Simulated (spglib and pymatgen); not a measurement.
Space group Cmcm (No. 63); a = 10.9294 Å, b = 7.5434 Å, c = 7.6628 Å, α = 90.00°, β = 90.00°, γ = 90.00°

| atom | site | symmetry | x | y | z |
|---|---|---|---|---|---|
| Nd | 4a | 2/m.. | 0.0000 | 0.0000 | 0.0000 |
| Nd | 8g | ..m | 0.2269 | 0.2933 | 0.2500 |
| Sb | 4b | 2/m.. | 0.0000 | 0.5000 | 0.0000 |
| O | 16h | 1 | 0.3741 | 0.1859 | 0.0344 |
| O | 8g | ..m | 0.1318 | 0.0209 | 0.2500 |
| O | 4c | m2m | 0.0000 | 0.4208 | 0.2500 |

### Question
Which lines does a powder of this crystal give with Cu Kα radiation (λ = 1.54184 Å)?

### Answer
Simulated powder pattern, Cu Kα, λ = 1.54184 Å (kinematic, ideal powder, no thermal factors, no anomalous dispersion; the 30 strongest lines at most, above 1 %, up to 2θ = 90°):

| 2θ (°) | d (Å) | I/Imax (%) | hkl |
|---|---|---|---|
| 26.34 | 3.384 | 9.1 | (021) |
| 28.45 | 3.137 | 100 | (202) |
| 28.76 | 3.104 | 91 | (220) |
| 29.62 | 3.016 | 6.8 | (311) |
| 31.09 | 2.877 | 9.3 | (221) |
| 32.78 | 2.732 | 22 | (400) |
| 33.33 | 2.688 | 44 | (022) |
| 42.52 | 2.126 | 5.9 | (421) |
| 42.76 | 2.115 | 4.0 | (023) |
| 44.76 | 2.025 | 8.2 | (511) |
| 47.45 | 1.916 | 50 | (422) |
| 47.46 | 1.916 | 18 | (004) |
| 48.26 | 1.886 | 7.3 | (040) |
| 49.79 | 1.831 | 4.6 | (041) |
| 52.72 | 1.736 | 8.6 | (241) |
| 55.89 | 1.645 | 10 | (602) |
| 56.07 | 1.640 | 10 | (620) |
| 56.44 | 1.630 | 27 | (224) |
| 56.98 | 1.616 | 16 | (242) |
| 58.88 | 1.569 | 9.6 | (404) |
| 59.56 | 1.552 | 5.4 | (440) |
| 61.88 | 1.499 | 4.3 | (711) |
| 63.65 | 1.462 | 4.8 | (243) |
| 70.01 | 1.344 | 4.7 | (044) |
| 76.45 | 1.246 | 8.1 | (624) |
| 76.62 | 1.244 | 6.0 | (206) |
| 76.90 | 1.240 | 5.2 | (642) |
| 79.18 | 1.210 | 4.4 | (026) |
| 79.47 | 1.206 | 4.8 | (444) |
| 88.37 | 1.106 | 7.5 | (426) |

Coordinates from mp-754269 of the Materials Project (computed, not measured). By spglib and pymatgen, symprec 0.01 Å.
